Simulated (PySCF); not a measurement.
Gas-phase reaction: 2 Al + C3H6 (cyclic) → 2 AlH + C3H4 (propyne)

Energies from PySCF (xtb for GFN2), thermal terms from the rigid-rotor harmonic-oscillator model, ideal gas at 1 bar. Table values come from the NASA 1993 polynomials. After a fit of one offset per element over all species, the range-separated, M06-2X, PBE0/def2-QZVP and CCSD(T)/def2-TZVPP enthalpies, where run, lie to one side of the table for AlH (-36 kJ/mol): a fault of the table's entry, another state or a shared error of the levels is possible; this was not checked at source. † marks an energy on the PBE0/def2-TZVP geometry and frequencies; other levels use their own. 6-31G* has spherical d functions here. Open shells (unrestricted): Al (multiplicity 2, electronic degeneracy 6); the rest are closed-shell singlets. GFN2 has no spin-polarisation term. Spin-orbit splitting is ignored; it lowers the true energy and changes the entropy of Al. B3LYP is the form with VWN-RPA correlation. The harmonic model lacks anharmonicity and excited electronic states, which grow with temperature; levels with a mode under 35 cm⁻¹ are left out. The table's entry may be an old estimate for AlH (not checked at source).

log10 K (1 bar standard state):

```
T (K)  table  B3LYP/def2-TZVP†  GFN2-xTB  HF/6-31G*  HF/def2-TZVP†  M06-2X/def2-TZVP†
-----  -----  ----------------  --------  ---------  -------------  -----------------
500      4.1               7.0      34.9       -1.5            0.5                6.0
800      3.9               5.6      23.2        0.4            1.6                5.0
1200     3.7               4.9      16.7        1.4            2.2                4.5
1400     3.7               4.7      14.8        1.7            2.4                4.3
2000     3.6               4.3      11.4        2.1            2.6                4.0
```
Ten kJ in ΔG° is worth 1.04 decades in K at 500 K and 0.26 at 2000 K.
